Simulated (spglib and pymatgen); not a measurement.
Tl2PtCl6: a form to analyse

Space group Fm-3m (No. 225); a = 9.827 Å, b = 9.827 Å, c = 9.827 Å, α = 90.00°, β = 90.00°, γ = 90.00°

| atom | site | symmetry | x | y | z |
|---|---|---|---|---|---|
| Tl | 8c | -43m | 0.2500 | 0.2500 | 0.2500 |
| Pt | 4a | m-3m | 0.0000 | 0.0000 | 0.0000 |
| Cl | 24e | 4m.m | 0.0000 | 0.0000 | 0.2372 |

Question: Which lines does a powder of this crystal give with neutron radiation (λ = 1.5401 Å)?

Answer: Simulated powder pattern, neutron, λ = 1.5401 Å (kinematic, ideal powder, no thermal factors, coherent scattering alone; the 30 strongest lines at most, above 1 %, up to 2θ = 90°):

```
2θ (°)  I/Imax (%)          hkl
------  ----------  -----------
15.60           19        (111)
18.03          6.9        (200)
25.61          3.8        (220)
30.13          5.1        (311)
31.50          100        (222)
36.53           95        (400)
41.03          4.8        (420)
45.15          2.1        (422)
48.05           14  (511)+(333)
52.62           99        (440)
55.24           11        (531)
56.09          3.5  (442)+(600)
59.42          2.6        (620)
61.84          1.4        (533)
62.63           87        (622)
65.76           46        (444)
68.05           14  (551)+(711)
68.81          3.0        (640)
71.80          3.3        (642)
74.01          7.5  (553)+(731)
77.64           27        (800)
79.79          1.6        (733)
80.50          3.0  (644)+(820)
83.35          1.5  (660)+(822)
85.47          7.3  (555)+(751)
86.17           55        (662)
88.99           92        (840)
```

The structure is the DFT-relaxed one (GGA, GGA+U or r2SCAN) of Materials Project entry mp-27834. Analysis: spglib and pymatgen, 0.01 Å.
